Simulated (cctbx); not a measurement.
**Occupancies in TmBIr4**

Cell a = 5.1750 Å, b = 5.1750 Å, c = 7.0690 Å, α = 90.00°, β = 90.00°, γ = 120.00°; space group P6/mmm (no. 191); nominal formula TmBIr4.

The data are simulated with cctbx, not measured: Mo Kα, λ = 0.71073 Å, to d = 0.75 Å, 70 % of the full sphere, strongest reflection 70000 counts, noise from counting, a 6 % proportional error and a noise floor of 2 counts (s.d.); no absorption.

With every site full:

```text
Rint 0.047, 110 unique reflections to 0.75 A
cycle     R1     wR2    GooF  max shift (A)
   1  0.1232  0.2854  13.340   0.00037
   2  0.0094  0.0249   1.165   0.00000
final R1 0.0094 wR2 0.0249 GooF 1.165  parameters 12  data/parameter 9.2
atom        x        y        z      Ueq    occ   su(xyz)  su(Uiso or U11)
Ir1    0.00000  0.50000  0.29195   0.0048  1.000  0.00003  0.0002
Ir2    0.33333  0.66667  0.00000   0.0059  1.000  0.00000  0.0002
Tm2    0.00000  0.00000  0.50000   0.0070  1.000  0.00000  0.0002
Tm3    0.00000  0.00000  0.00000   0.0055  1.000  0.00000  0.0002
B1     0.33333  0.66667  0.50000   0.0097  1.000  0.00000  0.0040
difference map: max 1.86 min -1.44 rms 0.33
Q1    0.0000  0.0000  0.0000    1    1.86  0.00 A from Tm3
Q2    0.3333  0.6667  0.3001    4    1.27  1.41 A from B1
Q3    0.0000  0.5000  0.0000    3    1.15  1.49 A from Ir2
Q4    0.0000  0.0000  0.3743    2    0.98  0.89 A from Tm2
Q5    0.1628  0.3256  0.0000    6    0.95  1.46 A from Tm3
Q6    0.1708  0.5854  0.5000    6    0.93  0.73 A from B1
```

With the occupancies of the suspect sites free, each still typed as its main element:

```text
Rint 0.047, 110 unique reflections to 0.75 A
cycle     R1     wR2    GooF  max shift (A)
   1  0.0586  0.1434   6.774   0.00016
   2  0.0082  0.0208   0.984   0.00001
final R1 0.0081 wR2 0.0208 GooF 0.983  parameters 14  data/parameter 7.9
atom        x        y        z      Ueq    occ   su(xyz)  su(Uiso or U11)
Ir1    0.00000  0.50000  0.29193   0.0049  1.000  0.00003  0.0002
Ir2    0.33333  0.66667  0.00000   0.0057  0.993  0.00000  0.0002
Tm2    0.00000  0.00000  0.50000   0.0071  1.000  0.00000  0.0002
Tm3    0.00000  0.00000  0.00000   0.0064  1.017  0.00000  0.0002
B1     0.33333  0.66667  0.50000   0.0106  1.000  0.00000  0.0035
su of occupancy Ir2: 0.002
su of occupancy Tm3: 0.003
difference map: max 1.31 min -1.42 rms 0.30
Q1    0.3333  0.6667  0.2991    4    1.31  1.42 A from B1
Q2    0.0000  0.5000  0.0000    3    1.15  1.49 A from Ir2
Q3    0.0000  0.0000  0.3714    2    0.99  0.91 A from Tm2
Q4    0.1647  0.3293  0.0000    6    0.90  1.48 A from Tm3
Q5    0.1650  0.5825  0.5000    6    0.88  0.75 A from B1
Q6    0.3333  0.6667  0.1558    4    0.84  1.10 A from Ir2
```

**Question.** What is the disorder?

X-rays count electrons. Ir2 refines to 0.993(0.002), or 76.5 electrons; the site truly holds 0.9 Ir and 0.1 Tm, 76.2 electrons, which is 0.990 of Ir; Tm3 refines to 1.017(0.003), or 70.2 electrons; the site truly holds 0.8 Tm and 0.2 Ir, 70.6 electrons, which is 1.023 of Tm. A value under 1 can't tell vacancies from a lighter guest, and one over 1 needs a heavier guest; chemistry or a second radiation must settle which. Occupancy correlates with U and the scale, and the two elements' form factors differ in shape, so the match is approximate.

Freeing them takes R1 from 0.0094 to 0.0081 and GooF from 1.17 to 0.98.

This is a model crystal, built by substitution and not relaxed, with assumed displacement parameters.

What the underlying runs cost (cctbx, TmBIr4), all on 1 thread of Arm Neoverse V2, shared host:

| run | wall time |
| --- | --- |
| refinement (altered settings) | 0.42 s |
| refinement | 0.41 s |

[Middle refinement cycles are left out of these outputs.]

[Logs are printed without paths, hosts, clocks, repeated set-up lines and the standing remarks that a program may print on its own settings, such as how far it seeks lower states.]
